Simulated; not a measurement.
Bond length: PBE against B3LYP (VWN5) for 9 species with C–H bonds (Å; each level at its own relaxed geometries; where no basis is named, def2-TZVP; DFT functionals carry a dispersion term only where D3 is named).

| species | quantity | PBE | B3LYP (VWN5) | PBE − B3LYP (VWN5) |
|---|---|---|---|---|
| C2H10Ge2 (SMILES [CH3][GeH2][GeH2][CH3]), singlet | mean C–H bond | 1.097 | 1.090 | +0.007 |
| CH(SiH3)3, singlet | mean C–H bond | 1.105 | 1.098 | +0.007 |
| [Al(Me)2(NH3)]+, singlet | mean C–H bond | 1.101 | 1.094 | +0.007 |
| C2H10OSi2 (SMILES C[SiH2][Si@@H](C)O), singlet | mean C–H bond | 1.100 | 1.092 | +0.007 |
| GeH3(iBu) (SMILES CC(C)[CH2][GeH3]), singlet | mean C–H bond | 1.102 | 1.094 | +0.008 |
| C5H10Si, C[SiH]1CC=CC1 (Cs), singlet | mean C–H bond | 1.100 | 1.092 | +0.008 |
| CH4F2Si2, F[SiH](F)C=[SiH2] (C1), singlet | mean C–H bond | 1.095 | 1.087 | +0.008 |
| [C2H7Si]+, singlet | mean C–H bond | 1.103 | 1.095 | +0.008 |
| CH6F2Si2 (SMILES FC[SiH2][SiH2]F), singlet | mean C–H bond | 1.102 | 1.093 | +0.009 |

Over these rows PBE lies above B3LYP (VWN5) in 9 and below it in 0. Mean signed difference +0.008 Å (median +0.008), mean absolute 0.008 Å. Range: +0.007 (C2H10Ge2 (SMILES [CH3][GeH2][GeH2][CH3]), singlet) to +0.009 (CH6F2Si2 (SMILES FC[SiH2][SiH2]F), singlet); nearest: C2H10Ge2 (SMILES [CH3][GeH2][GeH2][CH3]), singlet; CH(SiH3)3, singlet; [Al(Me)2(NH3)]+, singlet; C2H10OSi2 (SMILES C[SiH2][Si@@H](C)O), singlet.

B3LYP (VWN5) is itself an approximate functional, so these are differences between two approximations. How the rows were picked: each rests on the lowest structure that B3LYP (VWN5) found for a species, here main-group singlets alone whose bonds of this kind lie within 0.06 Å of each other, and only if it has the bonds drawn (isomer and cluster sets apart). 36 such values of this class stand on points that pass the checks (modes over 15 cm⁻¹, clear bonding, no singlet with degenerate open orbitals and, where defined, T1 under 0.022 for singlets or 0.03 for open shells and <S²> within 0.1 of the pure value); species with a large T1 in CCSD(T) are not taken. For 34 of them PBE reaches like points (same bonds, angles within 12°, torsions within 30°, angle sums at three-coordinate atoms within 8°) that pass too; the other 2 are left out, so the spread may be understated. These 9, one a species, are a random draw from those not tabulated elsewhere. Differences are taken before rounding.
